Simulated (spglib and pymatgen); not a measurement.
## DyCoSi: a form to analyse

```cif
data_Co4Dy4Si4
_chemical_formula_sum 'Dy4 Co4 Si4'
_space_group_name_H-M_alt 'Pnma'
_space_group_IT_number 62
_space_group_name_Hall '-P 2ac 2n'
_cell_length_a 6.93343
_cell_length_b 4.21745
_cell_length_c 6.77219
_cell_angle_alpha 90.000
_cell_angle_beta 90.000
_cell_angle_gamma 90.000
loop_
_space_group_symop_operation_xyz
  'x, y, z'
  '-x, -y, -z'
  '-x+1/2, -y, z+1/2'
  'x+1/2, y, -z+1/2'
  'x+1/2, -y+1/2, -z+1/2'
  '-x+1/2, y+1/2, z+1/2'
  '-x, y+1/2, -z'
  'x, -y+1/2, z'
loop_
_atom_site_label
_atom_site_type_symbol
_atom_site_symmetry_multiplicity
_atom_site_Wyckoff_symbol
_atom_site_fract_x
_atom_site_fract_y
_atom_site_fract_z
_atom_site_occupancy
Dy1 Dy 4 c 0.02345 0.25000 0.18857 1
Co1 Co 4 c 0.14779 0.75000 0.43181 1
Si1 Si 4 c 0.19291 0.25000 0.60789 1
```

Which lines does a powder of this crystal give with Cu Kα radiation (λ = 1.54184 Å)?

Simulated powder pattern, Cu Kα, λ = 1.54184 Å (kinematic, ideal powder, no thermal factors, no anomalous dispersion; the 30 strongest lines at most, above 1 %, up to 2θ = 90°):

```csv
2θ (°),I/Imax (%),hkl
24.87,52,(011)
25.70,29,(200)
26.32,9.6,(002)
28.05,7.9,(111)
28.93,10,(201)
36.06,100,(211)
36.41,81,(112)
37.11,28,(202)
41.28,21,(301)
42.10,28,(103)
42.89,36,(020)
43.06,11,(212)
45.58,21,(013)
46.79,5.5,(311)
50.67,9.7,(220)
57.03,8.3,(303)
57.99,15,(222)
59.23,18,(411)
59.95,7.0,(402)
60.41,12,(114)
61.04,12,(321)
61.66,18,(123)
70.89,8.2,(105)
72.78,21,(314)
73.92,7.7,(323)
74.11,12,(231)
74.33,9.8,(132)
76.50,6.7,(422)
86.56,9.8,(125)
87.53,5.2,(610)
```

Structure: Materials Project mp-19767, relaxed with DFT. Worked out with spglib and pymatgen to 0.01 Å.
